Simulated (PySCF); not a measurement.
Gas-phase reaction: 3 (CH3)3SiOH + 2 Si3O3 → 3 (H2SiO)3 + 3 C3H4 (cyclic)

Energies from PySCF (xtb for GFN2), thermal terms from the rigid-rotor harmonic-oscillator model, ideal gas at 1 bar. † marks an energy on the PBE0/def2-TZVP geometry and frequencies; other levels use their own. CCSD(T) freezes the core. All species are closed-shell singlets. Si3O3, (H2SiO)3: computed as isolated molecules; such fragments, hydroxides, amides, oligomers or adducts are transient or little studied in the gas. CCSD(T) isn't extrapolated to the basis-set limit. The harmonic model lacks anharmonicity and excited electronic states, which grow with temperature; levels with a mode under 35 cm⁻¹ are left out. Internal rotation in (CH3)3SiOH is treated as a harmonic vibration of one conformer, which makes the entropy rough. Soft modes under 120 cm⁻¹ make the harmonic entropy rough for Si3O3, (H2SiO)3.

ΔH° and ΔS° at 298 K: BLYP/def2-TZVP† 285 kJ, 7 J/K; CCSD(T)/def2-SVP† 230 kJ, 7 J/K; GFN2-xTB -740 kJ, -18 J/K.

**Question.** With the heat capacities included, give log10 K (1 bar) at 800, 1000, 1800, 2000, 2500 K from BLYP/def2-TZVP†, CCSD(T)/def2-SVP†, GFN2-xTB.

**Answer.** 
```
T (K)  BLYP/def2-TZVP†  CCSD(T)/def2-SVP†  GFN2-xTB
-----  ---------------  -----------------  --------
800              -19.2              -15.6      47.3
1000             -15.7              -12.8      37.7
1800              -9.3               -7.7      21.0
2000              -8.4               -7.0      18.9
2500              -7.0               -5.8      15.2
```
